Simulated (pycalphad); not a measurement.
**Phase fractions of Al-2.343Mg-16.39Mn (wt.%)**

Source of the numbers: pycalphad with the COST 507 light-alloy database (1999); pressure 1 atm. The data set is of 1999 and partly superseded. Phase fractions are per mole of atoms. Kinetics are ignored, which matters at the lower temperatures.

```
T (K)  LIQUID  AL4MN  AL6MN  FCC_A1  ALMG_BETA  AL12MN
-----  ------  -----  -----  ------  ---------  ------
1175    1.000      -      -       -          -       -
1125    0.861  0.139      -       -          -       -
1075    0.723  0.277      -       -          -       -
1025    0.653  0.347      -       -          -       -
975     0.613  0.387      -       -          -       -
925     0.406      -  0.594       -          -       -
875     0.155      -  0.606   0.239          -       -
825         -      -  0.610   0.390          -       -
775         -      -  0.612   0.388          -       -
725         -      -  0.612   0.388          -       -
675         -      -  0.613   0.387          -       -
625         -      -  0.613   0.387          -       -
575         -      -  0.613   0.387          -       -
525         -      -  0.613   0.366      0.020       -
475         -      -  0.613   0.348      0.038       -
425         -      -  0.247       -      0.073   0.680
375         -      -  0.247       -      0.073   0.680
```

Database names, with the compositions (at.%) that they take in these runs: AL4MN: Al 80 Mn 20; AL6MN: Al 86 Mn 14; ALMG_BETA: Al 61 Mg 39; AL12MN: Al 92 Mn 8. FCC_A1 is fcc.
